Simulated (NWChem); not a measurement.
Molecule: CH₃ClO₃Si; SMILES O1CO[Si]1(O)Cl

```xyz
9

O      1.9008    -0.4487     0.0000
Si     0.3043    -0.0397     0.0000
Cl    -0.6832    -1.8297     0.0000
O     -0.2469     1.1128    -1.1184
C     -0.6924     1.9015     0.0000
O     -0.2469     1.1128     1.1184
H      2.5142     0.3085     0.0000
H     -0.2077     2.9048     0.0000
H     -1.8014     2.0062     0.0000
```
Atoms are numbered in this order, from 1.

Program: NWChem. Pople sets run with spherical d functions. The geometry was optimised at PBE-D3(BJ)/def2-SVP. Solvent water, SMD (1 M gas to 1 M solution), gas-phase geometry. Reactions with the solvent are ignored.

```
level             basis functions  solvation free energy (kcal/mol)  cavity-dispersion-structure term (kcal/mol)  dipole in solution (D)  relative time
----------------  ---------------  --------------------------------  -------------------------------------------  ----------------------  -------------
B3LYP/STO-3G                   41                              -6.0                                          2.2                    3.64              1
B3LYP/3-21G                    68                             -12.1                                          2.2                    4.09              1
B3LYP/6-31G*                   98                              -8.6                                          2.2                    3.20              5
B3LYP/6-31+G*                 122                              -9.3                                          2.2                    3.09              8
B3LYP/6-311G**                142                              -9.3                                          2.2                    3.23              6
B3LYP/6-311++G**              169                              -9.6                                          2.2                    3.01             10
```

Relative times are rough (shared machine, one core).
